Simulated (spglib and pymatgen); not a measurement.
Simulated powder pattern, Co Kα, λ = 1.79026 Å (kinematic, ideal powder, no thermal factors, no anomalous dispersion; the 14 strongest lines at most, above 1 %, up to 2θ = 90°):

```
2θ (°)  I/Imax (%)
------  ----------
28.27           13
35.80           11
40.80          100
40.82           16
42.17           18
48.35           15
50.19           21
50.87           20
68.14          9.2
72.25          9.5
74.25           14
74.30          8.1
87.84           12
88.89           12
```

### Question
To which candidate does the pattern belong?
(A) Dy2FeGe4, Amm2 (No. 38), a = 4.1688 Å, b = 4.2214 Å, c = 15.3999 Å, α = β = γ = 90.00°
(B) Li(FeGe)6, P6/mmm (No. 191), a = b = 8.6882 Å, c = 8.1002 Å, α = β = 90.00°, γ = 120.00°
(C) Er(FeGe)6, Immm (No. 71), a = 5.1048 Å, b = 8.1120 Å, c = 26.4865 Å, α = β = γ = 90.00°
(D) Dy2Ge2O7, C2 (No. 5), a = 6.9919 Å, b = 9.1303 Å, c = 4.9622 Å, α = γ = 90.00°, β = 102.19°

### Answer
A, Dy2FeGe4, Amm2 (No. 38), a = 4.1688 Å, b = 4.2214 Å, c = 15.3999 Å, α = β = γ = 90.00°

Other candidates: Er(FeGe)6, DFT-relaxed, Materials Project mp-1202201; Li(FeGe)6, DFT-relaxed, Materials Project mp-652399; Dy2Ge2O7, DFT-relaxed, Materials Project mp-768241.

Structure: Materials Project mp-1225426, relaxed with DFT. Worked out with spglib and pymatgen to 0.01 Å.
